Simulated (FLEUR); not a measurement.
Band structure of Li3Tl (Fm-3m, 4 atoms in the cell).

```
CELL_PARAMETERS angstrom
      0.00000     3.30794     3.30794
      3.30794     0.00000     3.30794
      3.30794     3.30794     0.00000
ATOMIC_POSITIONS crystal
  Li 0.75000 0.75000 0.75000
  Li 0.25000 0.25000 0.25000
  Li 0.50000 0.50000 0.50000
  Tl 0.00000 0.00000 0.00000
```

Computed with PBEsol, all-electron FLAPW (FLEUR), scalar-relativistic valence.

Settings: Kmax = 4 1/bohr; GmaxXC = 16 1/bohr; xcFunctional = PBEs; jspins = 1; l_soc = F; mode = hist; fermiSmearingEnergy = 0.00367493 Htr; mesh (inpgen div1-3) = 6 6 6; inpgen gamma flag = true; Gmax = 16 1/bohr; numbands = 0; maxIterBroyd = 25; imix = Anderson; alpha = 0.05.

The starting cell comes from a database of computed structures (which also holds hypothetical and non-ambient phases and stackings), without a prior relaxation at this level. Spin-orbit coupling is off. Values depend on the basis (sphere radii, cutoffs, local orbitals), which need not be converged.

Levels in eV from the Fermi level, bands 5 to 12:
| point | 5 | 6 | 7 | 8 | 9 | 10 | 11 | 12 |
|---|---|---|---|---|---|---|---|---|
| Γ | -11.20 | -7.55 | 2.27 | 2.27 | 2.27 | 3.75 | 3.92 | 3.92 |
| X | -11.18 | -6.14 | -2.21 | -0.84 | -0.84 | 1.61 | 3.99 | 8.63 |
| W | -11.19 | -6.14 | -1.63 | -1.63 | -1.30 | 3.64 | 5.15 | 5.86 |
| K | -11.19 | -6.18 | -1.89 | -1.78 | -0.36 | 2.47 | 5.16 | 6.87 |
| L | -11.19 | -6.55 | -2.80 | 1.32 | 1.32 | 2.98 | 2.98 | 3.54 |
| U | -11.19 | -6.18 | -1.89 | -1.78 | -0.36 | 2.47 | 5.16 | 6.87 |
